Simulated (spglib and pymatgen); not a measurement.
```cif
data_Ge4Ho4Pd8
_chemical_formula_sum 'Ho4 Ge4 Pd8'
_space_group_name_H-M_alt 'Pnma'
_space_group_IT_number 62
_space_group_name_Hall '-P 2ac 2n'
_cell_length_a 7.33355
_cell_length_b 7.07011
_cell_length_c 5.56113
_cell_angle_alpha 90.000
_cell_angle_beta 90.000
_cell_angle_gamma 90.000
loop_
_atom_site_label
_atom_site_type_symbol
_atom_site_symmetry_multiplicity
_atom_site_Wyckoff_symbol
_atom_site_fract_x
_atom_site_fract_y
_atom_site_fract_z
_atom_site_occupancy
Ho1 Ho 4 c 0.02887 0.25000 0.64634 1
Ge1 Ge 4 c 0.37970 0.25000 0.35541 1
Pd1 Pd 8 d 0.18230 0.05144 0.08707 1
```

### Question
List the strongest reflections for Mo Kα radiation (λ = 0.71073 Å).

### Answer
Simulated powder pattern, Mo Kα, λ = 0.71073 Å (kinematic, ideal powder, no thermal factors, no anomalous dispersion; the 30 strongest lines at most, above 1 %, up to 2θ = 45°):

| 2θ (°) | I/Imax (%) | hkl |
|---|---|---|
| 14.53 | 53 | (211) |
| 14.78 | 40 | (121) |
| 15.71 | 26 | (102) |
| 16.05 | 76 | (220) |
| 16.75 | 100 | (112) |
| 17.67 | 48 | (221) |
| 18.27 | 62 | (301) |
| 18.72 | 14 | (022) |
| 18.85 | 18 | (031) |
| 19.18 | 14 | (311) |
| 19.54 | 31 | (122) |
| 19.67 | 42 | (131) |
| 20.65 | 12 | (230) |
| 23.20 | 17 | (040) |
| 23.49 | 15 | (132) |
| 23.55 | 15 | (401) |
| 24.27 | 17 | (411) |
| 27.44 | 15 | (223) |
| 28.41 | 23 | (332) |
| 28.43 | 15 | (430) |
| 29.62 | 12 | (004)+(511) |
| 29.69 | 9.5 | (341) |
| 30.23 | 9.1 | (323) |
| 31.33 | 15 | (521) |
| 31.64 | 9.3 | (403) |
| 32.14 | 11 | (251)+(432) |
| 33.25 | 21 | (152) |
| 33.87 | 9.6 | (224) |
| 33.93 | 14 | (522) |
| 42.51 | 10 | (702)+(623) |

Structure: Materials Project mp-1189077, relaxed with DFT. Worked out with spglib and pymatgen to 0.01 Å.
